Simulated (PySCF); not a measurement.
Gas-phase reaction: AlH3 + 3 AlCH3 ⇌ Al(CH3)3 + 3 AlH

Method: PySCF energies plus ideal-gas RRHO corrections (1 bar). † marks an energy on the PBE0/def2-TZVP geometry and frequencies; other levels use their own. CCSD(T) freezes the core. 6-31G* has spherical d functions here. All species are closed-shell singlets. B3LYP is the form with VWN-RPA correlation. Methyl groups turn as free rotors in Al(CH3)3. AlH3, AlCH3: computed as isolated molecules; such fragments, hydroxides, amides, oligomers or adducts are transient or little studied in the gas. CCSD(T) isn't extrapolated to the basis-set limit. The harmonic model lacks anharmonicity and excited electronic states, which grow with temperature; levels with a mode under 35 cm⁻¹ are left out.

```json
[
 {"level": "B3LYP/6-31G*", "ΔE electronic, kJ": "23", "ΔH°(298 K), kJ": "20", "ΔS°(298 K), J/K": "-15", "ΔG°(1600 K), kJ": "41"},
 {"level": "CCSD(T)/def2-SVP†", "ΔE electronic, kJ": "28", "ΔH°(298 K), kJ": "25", "ΔS°(298 K), J/K": "-16", "ΔG°(1600 K), kJ": "49"},
 {"level": "PBE/def2-TZVP†", "ΔE electronic, kJ": "30", "ΔH°(298 K), kJ": "27", "ΔS°(298 K), J/K": "-16", "ΔG°(1600 K), kJ": "51"},
 {"level": "r2SCAN/def2-TZVP†", "ΔE electronic, kJ": "30", "ΔH°(298 K), kJ": "27", "ΔS°(298 K), J/K": "-16", "ΔG°(1600 K), kJ": "51"},
 {"level": "ωB97M-V/def2-TZVP†", "ΔE electronic, kJ": "19", "ΔH°(298 K), kJ": "16", "ΔS°(298 K), J/K": "-16", "ΔG°(1600 K), kJ": "40"},
 {"level": "ωB97X-V/def2-TZVP†", "ΔE electronic, kJ": "21", "ΔH°(298 K), kJ": "18", "ΔS°(298 K), J/K": "-16", "ΔG°(1600 K), kJ": "42"}
]
```
ΔH° is lowest at ωB97M-V/def2-TZVP† and highest at r2SCAN/def2-TZVP†. No reference value is set beside these.
